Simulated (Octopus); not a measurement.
Octopus ground-state run: input file and output.

```
CalculationMode = gs
UnitsOutput = eV_Angstrom
PseudopotentialSet = hgh_lda
XCFunctional = gga_x_pw91 + gga_c_pw91
Radius = 4.5*angstrom
Spacing = 0.16*angstrom
ExtraStates = 1
MaximumIter = 120
%Species
 "Al" | species_pseudo | set | pseudodojo_lda
 "N" | species_pseudo | set | standard
 "H" | species_pseudo | set | standard
 "F" | species_pseudo | set | pseudodojo_lda
%
%Coordinates
 "Al" | 0.0000*angstrom | 0.0000*angstrom | 1.3404*angstrom
 "Al" | 0.0000*angstrom | 0.0000*angstrom | -1.3404*angstrom
 "N" | -0.0062*angstrom | 1.4036*angstrom | -0.0002*angstrom
 "H" | 0.8129*angstrom | 2.0152*angstrom | -0.0004*angstrom
 "H" | -0.8196*angstrom | 2.0125*angstrom | 0.0004*angstrom
 "F" | -1.4561*angstrom | -0.0016*angstrom | 2.1028*angstrom
 "F" | 1.4561*angstrom | 0.0016*angstrom | 2.1028*angstrom
 "N" | 0.0063*angstrom | -1.4036*angstrom | -0.0002*angstrom
 "H" | 0.8196*angstrom | -2.0125*angstrom | 0.0004*angstrom
 "H" | -0.8129*angstrom | -2.0152*angstrom | -0.0004*angstrom
 "F" | -1.4561*angstrom | -0.0033*angstrom | -2.1028*angstrom
 "F" | 1.4561*angstrom | 0.0033*angstrom | -2.1028*angstrom
%
```

Standard output (machine lines, clocks, some sections and iterations left out):

```
Running octopus

Version                : 16.4
Configuration options  :  openmp mpi libxc_fxc libxc_kxc
Optional libraries     : libvdwxc metis scalapack

************************** Calculation Mode **************************
Input: [CalculationMode = gs]
**********************************************************************

Input: [SpinComponents = unpolarized]

******************************* Space ********************************
Octopus will run in 3 dimension(s).
Octopus will treat the system as periodic in 0 dimension(s).
**********************************************************************

Input: [AllElectronType = no]
Input: [PseudopotentialSet = hgh_lda]
Reading Coordinates from Coordinates block

****************************** Species *******************************
  Species 'Al'
    type             : pseudopotential
    file             : 'Al.upf'
    file format      : UPF2
    valence charge   : 3.0
    atomic number    :  13
    form on file     : kleinman-bylander
    lmax             : 2
    llocal           : -1
    projectors per l : 2
    total projectors : 6
    application form : kleinman-bylander
    orbitals         :  4
    bound orbitals   :  4

  Species 'N'
    type             : pseudopotential
    file             : 'N.psf'
    file format      : PSF
    valence charge   : 5.0
    atomic number    :   7
    form on file     : semilocal
    orbital origin   : calculated
    lmax             : 1
    llocal           : 0
    projectors per l : 1
    total projectors : 1
    application form : kleinman-bylander
    orbitals         : 16
    bound orbitals   : 16

  Species 'H'
    type             : pseudopotential
    file             : 'H.psf'
    file format      : PSF
    valence charge   : 1.0
    atomic number    :   1
    form on file     : semilocal
    orbital origin   : calculated
    lmax             : 0
    llocal           : 0
    projectors per l : 1
    total projectors : 0
    application form : local
    orbitals         : 16
    bound orbitals   :  1

  Species 'F'
    type             : pseudopotential
    file             : 'F.upf'
    file format      : UPF2
    valence charge   : 7.0
    atomic number    :   9
    form on file     : kleinman-bylander
    lmax             : 2
    llocal           : -1
    projectors per l : 2
    total projectors : 6
    application form : kleinman-bylander
    orbitals         :  4
    bound orbitals   :  4

**********************************************************************

Input: [CurvMethod = curv_affine]
Input: [DerivativesStencil = stencil_star]
Input: [SmearingFunction = semiconducting]
Input: [SymmetrizeDensity = no]

******************************* States *******************************
Total electronic charge  =       48.000
Number of states         =       25
States block-size        =        4
**********************************************************************

******************************** Grid ********************************
Simulation Box:
  Type = minimum
  Radius  [A] =   4.500
Main mesh:
  Spacing [A] = ( 0.160, 0.160, 0.160)    volume/point [A^3] =      0.00410
  # inner mesh =     268453
  # total mesh =     345891
  Grid Cutoff [eV] =  1468.867681    Grid Cutoff [Ry] =   107.959793
**********************************************************************

Input: [StatesPack = yes]
Input: [StatesOrthogonalization = cholesky_serial]

**************************** Theory Level ****************************
Input: [TheoryLevel = kohn_sham]

Exchange-correlation:
  Exchange
    Perdew & Wang 91 (GGA)
    [1] J. P. Perdew. In P. Ziesche and H. Eschrig, editors, Proceedings of the 75. WE-Heraeus-Seminar and 21st Annual International Symposium on Electronic Structure of Solids, 11. Berlin, 1991. Akademie Verlag.
    [2] J. P. Perdew, J. A. Chevary, S. H. Vosko, K. A. Jackson, M. R. Pederson, D. J. Singh, and C. Fiolhais.,  Phys. Rev. B 46, 6671 (1992)
    [3] J. P. Perdew, J. A. Chevary, S. H. Vosko, K. A. Jackson, M. R. Pederson, D. J. Singh, and C. Fiolhais.,  Phys. Rev. B 48, 4978 (1993)
  Correlation
    Perdew & Wang 91 (GGA)
    [1] J. P. Perdew. In P. Ziesche and H. Eschrig, editors, Proceedings of the 75. WE-Heraeus-Seminar and 21st Annual International Symposium on Electronic Structure of Solids, 11. Berlin, 1991. Akademie Verlag.
    [2] J. P. Perdew, J. A. Chevary, S. H. Vosko, K. A. Jackson, M. R. Pederson, D. J. Singh, and C. Fiolhais.,  Phys. Rev. B 46, 6671 (1992)
    [3] J. P. Perdew, J. A. Chevary, S. H. Vosko, K. A. Jackson, M. R. Pederson, D. J. Singh, and C. Fiolhais.,  Phys. Rev. B 48, 4978 (1993)

**********************************************************************

****************************** Hartree *******************************
Input: [DressedOrbitals = no]
The chosen Poisson solver is 'interpolating scaling functions'
**********************************************************************

Input: [FilterPotentials = filter_TS]
Info: Pseudopotential for Al
  Radii for localized parts:
    local part     =  1.0 A
    non-local part =  1.4 A
    orbitals       =  6.7 A

Info: Pseudopotential for N
  Radii for localized parts:
    local part     =  1.1 A
    non-local part =  1.0 A
    orbitals       = 28.2 A

Info: Pseudopotential for H
  Radii for localized parts:
    local part     =  1.1 A
    non-local part =  0.0 A
    orbitals       =  4.6 A

Info: Pseudopotential for F
  Radii for localized parts:
    local part     =  1.2 A
    non-local part =  1.2 A
    orbitals       =  3.5 A

Input: [RelativisticCorrection = non_relativistic]
Input: [DFTULevel = dft_u_none]
Input: [MagneticConstrain = 0]

Info: Generating external potential
Input: [InteractionTiming = timing_exact]
Info: Could not find 'restart/gs' directory for restart.
Info: No restart information will be read.

**************************** Eigensolver *****************************
Input: [Eigensolver = cg]
Input: [Preconditioner = pre_filter]
Input: [PreconditionerFilterFactor = 0.5000]
Input: [SubspaceDiagonalization = standard]
**********************************************************************

Input: [MixField = potential] (what to mix during SCF cycles)
Input: [MixingScheme = broyden]
Info: Mixing uses    4 steps and restarts after   20 steps.
Input: [LCAOStart = lcao_states]
Input: [LCAOScaleFactor = 1.000]
Input: [LCAOMaximumOrbitalRadius = 10.58 A]
Info: Double-precision storage for    11 extra orbitals will be allocated.
Info: Unnormalized total charge =     47.597042
Info: Renormalized total charge =     48.000000
Info: Setting up Hamiltonian.
Info: Performing initial LCAO calculation with     36 orbitals.
Info: Getting Hamiltonian matrix elements.

Eigenvalues [eV]
 #st  Spin   Eigenvalue      Occupation
   1   --   -32.183187       2.000000
   2   --   -32.173234       2.000000
   3   --   -32.027406       2.000000
   4   --   -32.025996       2.000000
   5   --   -27.383660       2.000000
   6   --   -27.108193       2.000000
   7   --   -17.664839       2.000000
   8   --   -17.639439       2.000000
   9   --   -17.406436       2.000000
  10   --   -15.726621       2.000000
  11   --   -15.357090       2.000000
  12   --   -14.513038       2.000000
  13   --   -14.428906       2.000000
  14   --   -14.136656       2.000000
  15   --   -14.108431       2.000000
  16   --   -13.912456       2.000000
  17   --   -13.301311       2.000000
  18   --   -13.278787       2.000000
  19   --   -13.188181       2.000000
  20   --   -13.132897       2.000000
  21   --   -13.105889       2.000000
  22   --   -13.061507       2.000000
  23   --   -13.041791       2.000000
  24   --   -13.003040       2.000000
  25   --    -2.915488       0.000000
Info: Ground-state restart information will be written to 'restart/gs'.
Info: SCF using real wavefunctions.
Info: Starting SCF iteration.

*********************** SCF CYCLE ITER #    1 ************************
 etot  = -3.85912186E+03 abs_ev   =  1.30E+01 rel_ev   =  1.44E-02
 ediff =        1.42E+02 abs_dens =  9.21E+00 rel_dens =  1.92E-01
Matrix vector products: 142
Converged eigenvectors: 0

#  State  Eigenvalue [eV]  Occupation    Error
      1      -32.261709    2.000000   ( 3.2E-02)
      2      -32.249103    2.000000   ( 3.0E-02)
      3      -32.099379    2.000000   ( 2.6E-02)
      4      -32.096539    2.000000   ( 2.5E-02)
      5      -27.999815    2.000000   ( 9.6E-02)
      6      -27.704442    2.000000   ( 8.5E-02)
      7      -18.411097    2.000000   ( 9.5E-02)
      8      -18.260860    2.000000   ( 9.4E-02)

  [output of 7 eigenvalues skipped: maximum error = 1.0E-01]

     16      -14.107496    2.000000   ( 4.3E-02)
     17      -13.469080    2.000000   ( 3.9E-02)
     18      -13.410515    2.000000   ( 3.1E-02)
     19      -13.356059    2.000000   ( 3.7E-02)
     20      -13.278842    2.000000   ( 3.1E-02)
     21      -13.252933    2.000000   ( 3.2E-02)
     22      -13.185723    2.000000   ( 3.1E-02)
     23      -13.156222    2.000000   ( 3.1E-02)
     24      -13.119039    2.000000   ( 3.1E-02)
     25       -3.449780    0.000000   ( 8.7E-02)

**********************************************************************

*********************** SCF CYCLE ITER #    2 ************************
 etot  = -3.60447767E+03 abs_ev   =  1.26E+02 rel_ev   =  1.63E-01
 ediff =        9.36E+00 abs_dens =  3.28E+00 rel_dens =  6.82E-02
Matrix vector products: 239
Converged eigenvectors: 0

#  State  Eigenvalue [eV]  Occupation    Error
      1      -29.784275    2.000000   ( 1.2E-02)
      2      -29.769357    2.000000   ( 1.2E-02)
      3      -29.590057    2.000000   ( 1.0E-02)
      4      -29.585997    2.000000   ( 1.0E-02)
      5      -24.649543    2.000000   ( 2.8E-02)
      6      -24.293343    2.000000   ( 2.6E-02)
      7      -15.468622    2.000000   ( 1.9E-02)
      8      -15.400517    2.000000   ( 2.2E-02)

  [output of 7 eigenvalues skipped: maximum error = 4.2E-02]

     16      -11.448345    2.000000   ( 3.0E-02)
[...]
     23      -10.692869    2.000000   ( 2.1E-02)
     24      -10.280113    2.000000   ( 1.9E-02)
     25       -2.443013    0.000000   ( 4.2E-02)

**********************************************************************

*********************** SCF CYCLE ITER #    3 ************************
 etot  = -3.40829491E+03 abs_ev   =  9.01E+01 rel_ev   =  1.32E-01
 ediff =        7.21E+00 abs_dens =  2.31E+00 rel_dens =  4.81E-02
Matrix vector products: 258
Converged eigenvectors: 0

#  State  Eigenvalue [eV]  Occupation    Error
      1      -28.049230    2.000000   ( 6.7E-03)
      2      -28.034581    2.000000   ( 6.9E-03)
      3      -27.843958    2.000000   ( 5.9E-03)
      4      -27.839435    2.000000   ( 5.8E-03)
      5      -22.141583    2.000000   ( 1.3E-02)
      6      -21.766715    2.000000   ( 1.5E-02)
      7      -13.267800    2.000000   ( 2.5E-02)
      8      -13.212467    2.000000   ( 2.1E-02)

  [output of 7 eigenvalues skipped: maximum error = 2.3E-02]

     16       -9.778305    2.000000   ( 2.2E-02)
     17       -9.553063    2.000000   ( 1.0E-02)
     18       -9.421426    2.000000   ( 1.3E-02)
     19       -9.353655    2.000000   ( 9.6E-03)
     20       -9.292044    2.000000   ( 8.7E-03)
     21       -9.214932    2.000000   ( 9.6E-03)
     22       -9.178416    2.000000   ( 1.0E-02)
     23       -8.580727    2.000000   ( 1.6E-02)
     24       -8.095843    2.000000   ( 2.1E-02)
     25       -1.669362    0.000000   ( 2.2E-02)

**********************************************************************

[...]

*********************** SCF CYCLE ITER #   18 ************************
 etot  = -3.44079138E+03 abs_ev   =  5.24E-04 rel_ev   =  7.59E-07
 ediff =        3.37E-05 abs_dens =  8.53E-06 rel_dens =  1.78E-07
Matrix vector products: 429
Converged eigenvectors: 0

#  State  Eigenvalue [eV]  Occupation    Error
      1      -28.200383    2.000000   ( 6.1E-07)
      2      -28.186455    2.000000   ( 2.8E-07)
      3      -28.004150    2.000000   ( 2.9E-07)
      4      -27.999846    2.000000   ( 8.1E-08)
      5      -22.394362    2.000000   ( 4.1E-07)
      6      -22.022902    2.000000   ( 1.9E-07)
      7      -13.389219    2.000000   ( 6.7E-07)
      8      -13.351979    2.000000   ( 4.5E-07)

  [output of 7 eigenvalues skipped: maximum error = 8.4E-07]

     16       -9.911360    2.000000   ( 5.4E-07)
     17       -9.686042    2.000000   ( 3.6E-07)
     18       -9.582718    2.000000   ( 2.8E-07)
     19       -9.484764    2.000000   ( 4.7E-07)
     20       -9.427134    2.000000   ( 5.7E-07)
     21       -9.360069    2.000000   ( 2.0E-07)
     22       -9.326769    2.000000   ( 3.0E-07)
     23       -8.846489    2.000000   ( 8.1E-07)
     24       -8.401681    2.000000   ( 3.5E-07)
     25       -1.657761    0.000000   ( 4.5E-07)

**********************************************************************

*********************** SCF CYCLE ITER #   19 ************************
 etot  = -3.44079144E+03 abs_ev   =  3.52E-05 rel_ev   =  5.10E-08
 ediff =        2.31E-06 abs_dens =  1.69E-06 rel_dens =  3.53E-08
Matrix vector products: 453
Converged eigenvectors: 0

#  State  Eigenvalue [eV]  Occupation    Error
      1      -28.200383    2.000000   ( 1.7E-07)
      2      -28.186455    2.000000   ( 8.3E-08)
      3      -28.004150    2.000000   ( 1.4E-07)
      4      -27.999846    2.000000   ( 9.1E-08)
      5      -22.394364    2.000000   ( 9.1E-08)
      6      -22.022904    2.000000   ( 1.6E-07)
      7      -13.389221    2.000000   ( 2.5E-07)
      8      -13.351981    2.000000   ( 2.7E-07)

  [output of 7 eigenvalues skipped: maximum error = 4.4E-07]

     16       -9.911361    2.000000   ( 3.2E-07)
     17       -9.686042    2.000000   ( 1.1E-07)
     18       -9.582718    2.000000   ( 2.8E-08)
     19       -9.484764    2.000000   ( 1.6E-07)
     20       -9.427134    2.000000   ( 9.0E-08)
     21       -9.360069    2.000000   ( 1.4E-07)
     22       -9.326769    2.000000   ( 7.1E-08)
     23       -8.846491    2.000000   ( 1.6E-07)
     24       -8.401683    2.000000   ( 1.2E-07)
     25       -1.657762    0.000000   ( 1.9E-07)

**********************************************************************

Info: SCF converged in   19 iterations

Info: Number of matrix-vector products:       5081

Octopus emitted 7 warnings.

** Warning:
**   Inconsistent XC functional detected between species

** Warning:
**   Unknown XC functional for species 'F'

** Warning:
**   The XCFunctional that you selected does not match the one used to generate the pseudopotentials.

** Warning:
**   The radius of the atomic orbitals given by your pseudopotential seems unusually large; check that your pseudopotential is correct.

** Warning:
**   Unable to read wavefunctions. Starting from scratch!

** Warning:
**   Info: 24 of 60 orbitals cannot be used for the LCAO calculation, their radii exceeds LCAOMaximumOrbitalRadius ( 10.6 A).

** Warning:
**   Some of the states are not fully converged!
```
